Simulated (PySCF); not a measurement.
Members of the series nitrenes, diatomics and small unsaturated species; each row names its spin state. All species are isolated molecules in the gas phase. One relaxed conformer stands for each flexible species; it need not be the lowest. Strings in code marks are SMILES.

Level of theory: B3LYP-D3(BJ)/def2-TZVP run with PySCF. B3LYP has the VWN-RPA correlation part, as in Gaussian. 

```
species                                             highest occupied spin orbital (eV)  dipole moment (D)
--------------------------------------------------  ----------------------------------  -----------------
multiplicity 3 (`[NH]` (lower triplet))                                          -9.29                ___
multiplicity 3 (`S=S` (lower triplet))                                             ___               0.00
multiplicity 3 (`C=[Si]` (excited triplet))                                      -4.57               1.57
multiplicity 3 (`[Si]=[SiH2]` (excited triplet))                                   ___               1.02
multiplicity 3 (`[BH]` (excited triplet))                                          ___               0.22
multiplicity 1 (`[AlH]` (lower singlet))                                             –               0.21
multiplicity 1 (`[B]F` (lower singlet))                                              –               0.98
multiplicity 3 (`C=[SiH2]` (excited triplet))                                    -5.82                ___
multiplicity 3 (`[SiH2]=[SiH2]` (excited triplet))                               -5.99               0.08
multiplicity 1 (`[SiH2]=O` (lower singlet))                                          –               3.69
multiplicity 3 (`C=N` (excited triplet))                                         -5.24               0.95
multiplicity 1 (`BN` (lower singlet))                                                –               1.97
```

Some entries are withheld; supply them.


- multiplicity 3 (`[NH]` (lower triplet)), dipole moment (D): 1.59
- multiplicity 3 (`S=S` (lower triplet)), highest occupied spin orbital (eV): -6.78
- multiplicity 3 (`[Si]=[SiH2]` (excited triplet)), highest occupied spin orbital (eV): -5.25
- multiplicity 3 (`[BH]` (excited triplet)), highest occupied spin orbital (eV): -5.21
- multiplicity 3 (`C=[SiH2]` (excited triplet)), dipole moment (D): 0.73
